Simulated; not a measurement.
A set of related cells and their band gap.

Cell A: BAs (zinc blende, F-43m), 2 atoms in the cell, k-point mesh 12×12×12 on the run's own vectors.
```yaml
crystal:
  lattice:
    - [0.00000, 2.40468, 2.40468]
    - [2.40468, 0.00000, 2.40468]
    - [2.40468, 2.40468, 0.00000]
  atoms:
    - { symbol: B, position: [0.25000, 0.25000, 0.25000] }
    - { symbol: As, position: [0.00000, 0.00000, 0.00000] }
```

Cell B: BAs (wurtzite, P6₃mc), 4 atoms in the cell; this is a cell whose start was taken from, or built on, an entry of a structure database, and that this text hasn't matched to a measured one, k-point mesh 12×12×6 on the run's own vectors.
```xyz
4
Lattice="3.3841 0.0000 0.0000 -1.6921 2.9307 0.0000 0.0000 0.0000 5.6005" Properties=species:S:1:pos:R:3 pbc="T T T"
B      0.0000     1.9538     2.0983
B      1.6921     0.9769     4.8985
As     0.0000     1.9538     0.0019
As     1.6921     0.9769     2.8021
```

Computed with an electronic-structure code (plane waves, PAW), its PAW set soft_1, cutoff 500 eV. The structures are at rest with PBE; other levels are single points on them. Neutral cells; Fermi-Dirac smearing of at most 0.05 eV in the solids, energies taken to zero width. The lattices are those relaxed with PBE, so at other levels the solids can be strained. The runs are scalar-relativistic, without spin-orbit coupling. A dispersion term ran beside these levels; it doesn't touch the electrons. Gaps are highest filled to lowest empty Kohn-Sham level on the run's k-point mesh, states of defects and surfaces included; edges off the mesh make the true gap smaller, and under 0.08 eV counts as none; a gap is called direct where the least direct separation is within 0.02 eV of it.

Q: What does r2SCAN give for the band gap of each cell (eV)?

A: 
| system | r2SCAN |
|---|---|
| A | 1.40 (indirect) |
| B | 1.34 (indirect) |

With r2SCAN the value of A exceeds that of B by 0.06 eV.

The program is a first-principles code.
